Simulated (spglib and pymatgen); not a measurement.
Space group Pm-3n (No. 223); a = 5.7115 Å, b = 5.7115 Å, c = 5.7115 Å, α = 90.00°, β = 90.00°, γ = 90.00°

```json
[
 {"atom": "Na", "site": "2a", "symmetry": "m-3.", "x": "0.0000", "y": "0.0000", "z": "0.0000"},
 {"atom": "Pt", "site": "6c", "symmetry": "-4m.2", "x": "0.0000", "y": "0.5000", "z": "0.2500"},
 {"atom": "O", "site": "8e", "symmetry": ".32", "x": "0.2500", "y": "0.2500", "z": "0.2500"}
]
```

Question: Do the factor-group analysis of the Γ-point phonons.

Answer: Point group m-3m, 16 atoms in the primitive cell, 48 modes. Γ = 2A2g + 2Eg + 3T1g + 2T2g + A2u + Eu + 5T1u + 3T2u. Acoustic: T1u. IR active: 4T1u. Raman active: 2Eg + 2T2g. Silent: 2A2g + 3T1g + A2u + Eu + 3T2u. (Labels as in phonopy's character tables, standard setting.)

Structure: Materials Project mp-20285, relaxed with DFT. Analysis: spglib and pymatgen, 0.01 Å.
